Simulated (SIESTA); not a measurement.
Worked example: self-consistent single point of Si (R-3m, 2 atoms in the cell) in SIESTA.

Level of theory: SIESTA with GGA PBEsol, numerical atomic orbitals DZP, PseudoDojo PBEsol standard norm-conserving potentials (rewritten from UPF to PSML).

The change in words: lattice scaled by 0.98; kgrid.MonkhorstPack: 8 8 8 → 18 18 18. Reference geometry:
```
Si
1.0
    0.00000     2.70735     2.70735
    2.70735     0.00000     2.70735
    2.70735     2.70735     0.00000
Si
2
Direct
  0.00533   0.00533   0.00533
  0.25000   0.25000   0.25000
```

Reference input (self-consistent single point, DFT, GGA PBEsol, numerical atomic orbitals DZP, PseudoDojo PBEsol standard norm-conserving potentials (rewritten from UPF to PSML)): XC.functional = GGA; XC.authors = PBEsol; potentials = PseudoDojo PBEsol standard; PAO.BasisSize = DZP; PAO.EnergyShift = 0.01 Ry; MeshCutoff = 300 Ry; kgrid.MonkhorstPack = 8 8 8; OccupationFunction = FD; ElectronicTemperature = 116.05 K; MaxSCFIterations = 150; SCF.Mixer.Method = Broyden; SCF.Mixer.Weight = 0.2. This run's input differs from it in these lines:

```diff
@@ -11,5 +11,5 @@
 %block LatticeVectors
-     0.000000000    2.707354000    2.707354000
-     2.707354000    0.000000000    2.707354000
-     2.707354000    2.707354000    0.000000000
+     0.000000000    2.653207000    2.653207000
+     2.653207000    0.000000000    2.653207000
+     2.653207000    2.653207000    0.000000000
 %endblock LatticeVectors
@@ -17,4 +17,4 @@
 %block AtomicCoordinatesAndAtomicSpecies
-     0.028865808    0.028865808    0.028865808  1
-     1.353677000    1.353677000    1.353677000  1
+     0.028288493    0.028288493    0.028288493  1
+     1.326603500    1.326603500    1.326603500  1
 %endblock AtomicCoordinatesAndAtomicSpecies
@@ -27,5 +27,5 @@
 %block kgrid.MonkhorstPack
-    8   0   0  0.0
-    0   8   0  0.0
-    0   0   8  0.0
+   18   0   0  0.0
+    0  18   0  0.0
+    0   0  18  0.0
 %endblock kgrid.MonkhorstPack
```

The program printed (abridged):

```
        iscf     Eharris(eV)        E_KS(eV)     FreeEng(eV)     dDmax    Ef(eV) dHmax(eV)
   scf:    1     -228.029491     -229.938112     -229.938112  1.677112 -4.544839  0.368816
   scf:    2     -229.949317     -229.943797     -229.943797  0.009442 -4.495418  0.274639
   scf:    3     -229.956922     -229.951096     -229.951096  0.028670 -4.357817  0.002405
   scf:    4     -229.951106     -229.951101     -229.951101  0.000211 -4.357665  0.001993
   scf:    5     -229.951108     -229.951104     -229.951104  0.000215 -4.357572  0.001489
   [... 6 lines left out ...]
   scf:   12     -229.951109     -229.951109     -229.951109  0.000019 -4.357244  0.000154
   scf:   13     -229.951109     -229.951109     -229.951109  0.000014 -4.357233  0.000120
   scf:   14     -229.951109     -229.951109     -229.951109  0.000010 -4.357225  0.000095
   scf:   15     -229.951109     -229.951109     -229.951109  0.000008 -4.357218  0.000076
SCF Convergence by DM+H criterion
max |DM_out - DM_in|         :     0.0000080648
max |H_out - H_in|      (eV) :     0.0000755065
SCF cycle converged after 15 iterations

Using DM_out to compute the final energy and forces

siesta: E_KS(eV) =             -229.9511

siesta: E_KS - E_eggbox =      -229.9511

siesta: Atomic forces (eV/Ang):
     1   -0.492589   -0.492589   -0.492589
     2    0.492645    0.492645    0.492645
   Tot    0.000055    0.000055    0.000055
   Max    0.492645
   Res    0.492617    sqrt( Sum f_i^2 / 3N )
   Max    0.492645    constrained

Stress tensor Voigt[x,y,z,yz,xz,xy] (kbar):      -84.81      -84.81      -84.81      -18.25      -18.25      -18.25
(Free)E + p*V (eV/cell)     -227.9738
Target enthalpy (eV/cell)     -229.9511

siesta: Program's energy decomposition (eV):
siesta: FreeEng =      -229.951109

   [... lines left out ...]
siesta:    -0.052932   -0.011391   -0.011391
siesta:    -0.011391   -0.052932   -0.011391
siesta:    -0.011391   -0.011391   -0.052932

siesta: Cell volume =         37.354541 Ang**3

siesta: Pressure (static):
siesta:                Solid            Molecule  Units
siesta:           0.00057651          0.00039003  Ry/Bohr**3
siesta:           0.05293236          0.03581069  eV/Ang**3
siesta:          84.80698389         57.37504955  kBar
```

The run converged in 15 iterations. Against the reference run the free energy rises by 33.0 meV/atom, the pressure goes from 1.59 to 8.48 GPa, the largest force goes from 0.769 to 0.853 eV/Å and the gap on the mesh goes from 0.318 to 0.141 eV.

The starting cell has typed, rounded lattice constants, without a prior relaxation at this level. Its lattice was rescaled by up to half a per cent. One atom was moved a little off its site on purpose. For this run, on top of that: lattice scaled by 0.98. Values carry the incompleteness of an atom-centred basis. With a pressure of about 8 GPa the cell is away from its equilibrium volume at this level.

Cost on one core of a shared machine: roughly 3 min.
